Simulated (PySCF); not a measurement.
Gas-phase reaction: 4 InH₂Cl + InH ⇌ 2 InCl₂ + 3 InH₃

Computed with PySCF (xtb for GFN2) and rigid-rotor harmonic-oscillator thermochemistry at 1 bar. † marks an energy on the PBE0/def2-TZVP geometry and frequencies; other levels use their own. CCSD(T) freezes the core. Open shells (unrestricted): InCl₂ (multiplicity 2); the rest are closed-shell singlets. GFN2 has no spin-polarisation term. B3LYP is the form with VWN-RPA correlation. In: scalar-relativistic def2 core potential, no spin-orbit coupling. InH₂Cl, InH, InCl₂, InH₃: computed as isolated molecules; such fragments, hydroxides, amides, oligomers or adducts are transient or little studied in the gas. CCSD(T) isn't extrapolated to the basis-set limit; its ΔH°(298 K) is 148.5 kJ in def2-SVP and 161.5 kJ in def2-TZVPP. The harmonic model lacks anharmonicity and excited electronic states, which grow with temperature; levels with a mode under 35 cm⁻¹ are left out. Soft modes under 120 cm⁻¹ make the harmonic entropy rough for InCl₂.

ΔH° and ΔS° at 298 K: B3LYP/def2-TZVP† 145 kJ, 3 J/K; BLYP/def2-TZVP† 138 kJ, 3 J/K; CCSD(T)/def2-SVP† 149 kJ, 3 J/K; GFN2-xTB 142 kJ, 10 J/K.

With the heat capacities included, give log10 K (1 bar) at 500, 1000, 1400, 1600, 2500 K from B3LYP/def2-TZVP†, BLYP/def2-TZVP†, CCSD(T)/def2-SVP†, GFN2-xTB.


```json
[
 {"T (K)": "500", "B3LYP/def2-TZVP†": "-15.0", "BLYP/def2-TZVP†": "-14.3", "CCSD(T)/def2-SVP†": "-15.4", "GFN2-xTB": "-14.4"},
 {"T (K)": "1000", "B3LYP/def2-TZVP†": "-7.5", "BLYP/def2-TZVP†": "-7.2", "CCSD(T)/def2-SVP†": "-7.7", "GFN2-xTB": "-7.1"},
 {"T (K)": "1400", "B3LYP/def2-TZVP†": "-5.4", "BLYP/def2-TZVP†": "-5.2", "CCSD(T)/def2-SVP†": "-5.5", "GFN2-xTB": "-5.0"},
 {"T (K)": "1600", "B3LYP/def2-TZVP†": "-4.8", "BLYP/def2-TZVP†": "-4.5", "CCSD(T)/def2-SVP†": "-4.9", "GFN2-xTB": "-4.4"},
 {"T (K)": "2500", "B3LYP/def2-TZVP†": "-3.1", "BLYP/def2-TZVP†": "-3.0", "CCSD(T)/def2-SVP†": "-3.2", "GFN2-xTB": "-2.8"}
]
```
